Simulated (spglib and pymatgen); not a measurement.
## SnO2 in Imma

Space group Imma (No. 74); a = 6.4978 Å, b = 6.8289 Å, c = 6.8280 Å, α = 90.00°, β = 90.00°, γ = 90.00°

```json
[
 {"atom": "Sn", "site": "4e", "symmetry": "mm2", "x": "0.0000", "y": "0.7500", "z": "0.2464"},
 {"atom": "Sn", "site": "4c", "symmetry": ".2/m.", "x": "0.2500", "y": "0.2500", "z": "0.2500"},
 {"atom": "O", "site": "8i", "symmetry": ".m.", "x": "0.2473", "y": "0.2500", "z": "0.5565"},
 {"atom": "O", "site": "8h", "symmetry": "m..", "x": "0.0000", "y": "0.0565", "z": "0.2459"}
]
```

Question: Decompose the zone-centre vibrations into irreducible representations and say which are IR or Raman active.

Answer: Point group mmm, 12 atoms in the primitive cell, 36 modes. Γ = 5Ag + 2B1g + 4B2g + 4B3g + 3Au + 7B1u + 5B2u + 6B3u. Acoustic: B1u + B2u + B3u. IR active: 6B1u + 4B2u + 5B3u. Raman active: 5Ag + 2B1g + 4B2g + 4B3g. Silent: 3Au. (Labels as in phonopy's character tables, standard setting.)

The structure is the DFT-relaxed one (GGA, GGA+U or r2SCAN) of Materials Project entry mp-1041584. (spglib and pymatgen; tolerance 0.01 Å.)
